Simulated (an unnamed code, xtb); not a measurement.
GFN2-xTB against PBE0-D3(BJ) for CSi3, multiplicity 1. Each level is taken at its own relaxed geometries (xtb for GFN2-xTB; the unnamed code for the rest; where no basis is named, def2-TZVP; correlated levels with the program's default frozen cores; DFT functionals carry a dispersion term only where D3 is named).

The structure compared is the lowest at PBE0-D3(BJ) among those that both levels reach and that pass the checks made (modes over 15 cm⁻¹, clear bonding, no singlet with degenerate open orbitals and, where defined, T1 under 0.022 for singlets or 0.03 for open shells and <S²> within 0.1 of the pure value). Its geometry at GFN2-xTB:

```xyz
4

Si    -0.3567     1.3427    -1.1157
C     -0.6859     0.1245     0.1892
Si    -0.1709    -1.2470     1.2613
Si     1.2136    -0.2202    -0.3347
```
Charge 0, spin multiplicity 1.

At GFN2-xTB another end (planar, 4 bonds (1 C with 3 neighbours, 1 Si with 1 neighbour, 2 Si with 2 neighbours); C2v) lies 2.2 kcal/mol lower (xTB's electronic state there is unchecked); it is left out because the other level gives no like end that passes the checks.

```tsv
quantity	GFN2-xTB	PBE0-D3(BJ)	MP2	GFN2-xTB − PBE0-D3(BJ)
three-dimensional, 5 bonds (1 C with 2 neighbours, 1 Si with 2 neighbours, 2 Si with 3 neighbours) (Cs) above planar, 5 bonds (1 C with 3 neighbours, 2 Si with 2 neighbours, 1 Si with 3 neighbours) (C2v) (kcal/mol)	27.0	52.4	-	-25.3
shortest C–Si bond (Å)	1.815	1.757	1.776	+0.058
longest C–Si bond (Å)	2.000	1.928	1.946	+0.072
mean Si–Si bond (Å)	2.349	2.408	2.418	-0.059
highest mode (cm⁻¹)	1050	1130	1128	-80
harmonic zero-point energy (kcal/mol)	4.14	4.57	4.53	-0.43
```

A dash: that level gave no like point that passes the checks.

From some starts the two end differently, for example:
- centred triangle, atoms in the order Si-Si-Si-C: GFN2-xTB gives planar, 5 bonds (1 C with 3 neighbours, 2 Si with 2 neighbours, 1 Si with 3 neighbours) [Si]1=C2[Si]=[Si]12 (C2v minimum); PBE0-D3(BJ) gives three-dimensional, 5 bonds (1 C with 2 neighbours, 1 Si with 2 neighbours, 2 Si with 3 neighbours) (Cs minimum, after following an imaginary mode, +52.4 kcal/mol above the structure compared). PBE0-D3(BJ) reaches the first structure from another start.
- tetrahedron, atoms in the order Si-Si-Si-C: GFN2-xTB gives planar, 4 bonds (1 C with 3 neighbours, 1 Si with 1 neighbour, 2 Si with 2 neighbours) (C2v minimum); PBE0-D3(BJ) gives planar, 5 bonds (1 C with 3 neighbours, 2 Si with 2 neighbours, 1 Si with 3 neighbours) [Si]1=C2[Si]=[Si]12 (C2v minimum, 0.0 kcal/mol above the structure compared).

Energy differences are electronic, without zero-point terms. The ab initio and DFT runs are restricted. MP2 started from a stationary point reached with PBE0-D3(BJ)/def2-TZVP. Only some starts were tried; other isomers or loose complexes may lie lower. These singlets are restricted; the higher structures may have open shells. Modes are matched by rank, not by symmetry. 

PBE0-D3(BJ) is itself an approximate functional, so these are differences between two approximations. Differences are taken before rounding.
The multiplicity was held at 1; other spin states were not compared, and one may lie lower.
Bonds are judged by distance (1.2 times the sum of covalent radii, 1.32 for bridging hydrogen, 1.5 where pieces are held stiffly; atoms across a flat four-ring of two O, N, S or halogen bridges, and doubly bridged s-block atoms, are not joined).
